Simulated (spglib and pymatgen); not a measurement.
**TiZnO$_{3}$ in R-3**

Space group R-3, hexagonal axes (No. 148); a = b = 5.1292 Å, c = 14.0839 Å, α = β = 90.00°, γ = 120.00°

```json
[
 {"atom": "Ti", "site": "6c", "symmetry": "3.", "x": "0.0000", "y": "0.0000", "z": "0.1456"},
 {"atom": "Zn", "site": "6c", "symmetry": "3.", "x": "0.0000", "y": "0.0000", "z": "0.3607"},
 {"atom": "O", "site": "18f", "symmetry": "1", "x": "0.3489", "y": "0.0374", "z": "0.0879"}
]
```

Question: What layers does a cut along (001) meet, and what is the surface unit cell?

Answer: Surface mesh 5.129 Å × 5.129 Å, angle 120.0°, area 22.78 Å². The stacking repeats (up to a lateral shift) every 4.695 Å. Layers (atoms within 0.1 Å grouped), per mesh:

```csv
layer,height (Å),atoms,formal charge,gap to next (Å)
1,0.00,O3,-6,0.81
2,0.81,Ti,+4,0.59
3,1.41,Ti,+4,0.81
4,2.22,O3,-6,0.85
5,3.07,Zn,+2,0.77
6,3.84,Zn,+2,0.85
```

With formal charges Ti +4, Zn +2, O -2: the layers are charged, but a repeat unit that starts at layer 3 has no dipole, Tasker type II (non-polar for that cut).

Structure: Materials Project mp-14142, relaxed with DFT. Analysis: spglib and pymatgen, 0.01 Å.
